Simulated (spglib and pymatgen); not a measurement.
## Tm$_{3}$Fe$_{2}$Ge$_{3}$: a form to analyse

Space group Cmcm (No. 63); a = 4.111 Å, b = 10.497 Å, c = 13.586 Å, α = β = γ = 90.00°

```csv
atom,site,symmetry,x,y,z
Tm,4c,m2m,0.0000,0.6415,0.2500
Tm,8f,m..,0.0000,0.0796,0.6122
Fe,8f,m..,0.0000,0.2150,0.0830
Ge,4c,m2m,0.0000,0.3334,0.2500
Ge,8f,m..,0.0000,0.6223,0.0408
```

Question: List the spots of the zero-order Laue zone for the beam along [1 -1 0].

Answer: one of each Friedel pair, out to 0.60 1/Å (kinematic intensities, thin crystal, no double diffraction; above 0.5 % of the strongest):

| hkl | g (1/Å) | d (Å) | I (%) |
|---|---|---|---|
| 002 | 0.147 | 6.793 | 2.5 |
| 110 | 0.261 | 3.828 | 0.6 |
| 111 | 0.271 | 3.685 | 4.3 |
| 1 1 -1 | 0.271 | 3.685 | 4.3 |
| 004 | 0.294 | 3.396 | 0.6 |
| 112 | 0.300 | 3.335 | 4.5 |
| 1 1 -2 | 0.300 | 3.335 | 4.5 |
| 114 | 0.394 | 2.541 | 92 |
| 1 1 -4 | 0.394 | 2.541 | 92 |
| 006 | 0.442 | 2.264 | 100 |
| 220 | 0.522 | 1.914 | 0.7 |
| 223 | 0.567 | 1.763 | 2.5 |
| 2 2 -3 | 0.567 | 1.763 | 2.5 |
| 008 | 0.589 | 1.698 | 22 |
| 224 | 0.600 | 1.668 | 5.0 |
| 2 2 -4 | 0.600 | 1.668 | 5.0 |

Coordinates from mp-1208100 of the Materials Project (computed, not measured). (spglib and pymatgen; tolerance 0.01 Å.)
